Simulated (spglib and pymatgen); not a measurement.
Space group Pnma (No. 62); a = 11.388 Å, b = 6.528 Å, c = 5.241 Å, α = 90.00°, β = 90.00°, γ = 90.00°

```tsv
atom	site	symmetry	x	y	z
Na	4a	-1	0.0000	0.0000	0.0000
Yb	4c	.m.	0.2214	0.2500	0.5018
Si	4c	.m.	0.3972	0.2500	0.0604
O	8d	1	0.3315	0.0525	0.1974
O	4c	.m.	0.0331	0.2500	0.3317
O	4c	.m.	0.1109	0.7500	0.2509
```

Q: How many optical modes are there at Γ, of which symmetry, and which show in IR and Raman spectra?

A: Point group mmm, 28 atoms in the primitive cell, 84 modes. Γ = 11Ag + 7B1g + 11B2g + 7B3g + 10Au + 14B1u + 10B2u + 14B3u. Acoustic: B1u + B2u + B3u. IR active: 13B1u + 9B2u + 13B3u. Raman active: 11Ag + 7B1g + 11B2g + 7B3g. Silent: 10Au. (Labels as in phonopy's character tables, standard setting.)

Structure: Materials Project mp-1192434, relaxed with DFT. By spglib and pymatgen, symprec 0.01 Å.
